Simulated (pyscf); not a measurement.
Four-centre exchange: Cl–GeH₂–Cl + Cl–Cl → Cl–GeH(Cl)–Cl + HCl

Gas phase, singlet surface, charge 0. Bonds broken: Ge2–H4, Cl6–Cl7. Bonds formed: Ge2–Cl6, H4–Cl7. Single points on ωB97X-D3(BJ)/def2-SVP structures (PySCF, gas phase).

Transition state (Å):

```xyz
7

Cl     1.8928     1.5066    -0.3997
Ge     1.1297    -0.3562     0.2892
Cl     2.3512    -1.2218     1.8015
H     -0.5827    -0.3560     0.6140
H      1.1292    -1.3264    -0.9115
Cl    -0.2786     1.1317     2.4211
Cl    -2.0284    -0.1289     1.1098
```

One imaginary mode, 2062i cm⁻¹; descent along it reached the two sides named.

```csv
bond,change,reactant side (Å),saddle,product side
Ge2–H4,breaks,1.524,1.743,3.9
Cl6–Cl7,breaks,2.020,2.524,3.8
Ge2–Cl6,forms,3.6,3.0,2.144
H4–Cl7,forms,3.0,1.545,1.275
```

Electronic energies relative to the separated reactants (eV):

```
level                   barrier  reaction energy  reverse barrier
----------------------  -------  ---------------  ---------------
ωB97X-D3(BJ)/def2-TZVP     3.01            -2.57             5.58
B3LYP-D3(BJ)/def2-TZVP     2.37            -2.40             4.77
PBE0-D3(BJ)/def2-TZVP      2.53            -2.48             5.02
M06-2X/def2-TZVP           2.92            -2.55             5.48
ωB97M-D3(BJ)/def2-TZVP     2.96            -2.47             5.43
HF/def2-TZVP               4.37            -2.63             6.99
```

With ωB97M-D3(BJ)/def2-TZVP energies and thermal terms (ideal gas, 1 atm, RRHO with modes under 100 cm⁻¹ raised to 100, one conformer, R ln 2 for rigid chiral ones), in eV:

```tsv
T (K)	ΔH‡	ΔG‡	ΔH	ΔG
298	2.86	3.26	-2.46	-2.44
600	2.90	3.66	-2.45	-2.42
900	2.93	4.03	-2.44	-2.41
1200	2.96	4.39	-2.44	-2.40
```

The same reactants have a lower exit, to Cl• + Cl• + Cl–GeH₂–Cl (no saddle counted: cutting one bond costs +2.55 eV at ωB97M-D3(BJ), against +2.96 eV here). This is the saddle that the search found; another between the same sides may lie lower. One closed-shell reference is unstable to symmetry breaking; treat the single-reference values with care. Elements up to Kr have no core potential and no relativistic terms here.
